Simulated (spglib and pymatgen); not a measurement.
# BaNd₂CuO₅ in P4/mbm

Space group P4/mbm (No. 127); a = b = 6.766 Å, c = 5.884 Å, α = β = γ = 90.00°

```json
[
 {"atom": "Ba", "site": "2a", "symmetry": "4/m..", "x": "0.0000", "y": "0.0000", "z": "0.0000"},
 {"atom": "Nd", "site": "4h", "symmetry": "m.2m", "x": "0.1732", "y": "0.3268", "z": "0.5000"},
 {"atom": "Cu", "site": "2d", "symmetry": "m.mm", "x": "0.0000", "y": "0.5000", "z": "0.0000"},
 {"atom": "O", "site": "8k", "symmetry": "..m", "x": "0.3611", "y": "0.1389", "z": "0.2433"},
 {"atom": "O", "site": "2b", "symmetry": "4/m..", "x": "0.5000", "y": "0.5000", "z": "0.5000"}
]
```

Task: Decompose the zone-centre vibrations into irreducible representations and say which are IR or Raman active.

Result: Point group 4/mmm, 18 atoms in the primitive cell, 54 modes. Γ = 3A1g + 2A2g + 2B1g + 3B2g + 4Eg + 3A1u + 6A2u + 4B1u + B2u + 11Eu. Acoustic: A2u + Eu. IR active: 5A2u + 10Eu. Raman active: 3A1g + 2B1g + 3B2g + 4Eg. Silent: 2A2g + 3A1u + 4B1u + B2u. (Labels as in phonopy's character tables, standard setting.)

Task: State what symmetry allows for the dielectric, piezoelectric and elastic tensors.

Result: 
| Quantity | Result |
|---|---|
| Point group | 4/mmm |
| Centre of inversion | yes |
| Chiral (Sohncke) group | no |
| Spontaneous polarisation | forbidden |
| Dielectric tensor | 2 independent; non-zero ε11, ε22, ε33 |
| Piezoelectric tensor | all zero |
| Elastic tensor | 6 independent; non-zero C11, C12, C13, C22, C23, C33, C44, C55, C66 |

(Cartesian frame: a along x, b in the xy plane; Voigt indices.)

Structure: Materials Project mp-6704, relaxed with DFT. (spglib and pymatgen; tolerance 0.01 Å.)
